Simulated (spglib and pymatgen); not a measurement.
Simulated powder pattern, Fe Kα, λ = 1.93735 Å (kinematic, ideal powder, no thermal factors, no anomalous dispersion; the 14 strongest lines at most, above 1 %, up to 2θ = 90°):

| 2θ (°) | I/Imax (%) |
|---|---|
| 22.16 | 9.5 |
| 26.79 | 36 |
| 31.54 | 25 |
| 35.38 | 47 |
| 41.84 | 46 |
| 44.93 | 100 |
| 50.90 | 18 |
| 55.19 | 16 |
| 67.29 | 17 |
| 68.16 | 18 |
| 70.42 | 9.3 |
| 74.65 | 26 |
| 76.83 | 16 |
| 78.38 | 11 |

Q: Which structure gives this pattern?
A. Mg2SiNi3, R-3m, hexagonal axes (No. 166), a = b = 4.9487 Å, c = 10.9651 Å, α = β = 90.00°, γ = 120.00°
B. Ho2MgSi2, P4/mbm (No. 127), a = b = 7.1280 Å, c = 4.1822 Å, α = β = γ = 90.00°
C. Pr2MgSi2, P4/mbm (No. 127), a = b = 7.4384 Å, c = 4.4153 Å, α = β = γ = 90.00°
D. Ho(FeSi)2, I4/mmm (No. 139), a = b = 3.8695 Å, c = 9.8064 Å, α = β = γ = 90.00°

A: B, Ho2MgSi2, P4/mbm (No. 127), a = b = 7.1280 Å, c = 4.1822 Å, α = β = γ = 90.00°

Other candidates: Mg2SiNi3, DFT-relaxed, Materials Project mp-15779; Ho(FeSi)2, DFT-relaxed, Materials Project mp-3191; Pr2MgSi2, DFT-relaxed, Materials Project mp-1205589.

Coordinates from mp-1205678 of the Materials Project (computed, not measured). Worked out with spglib and pymatgen to 0.01 Å.
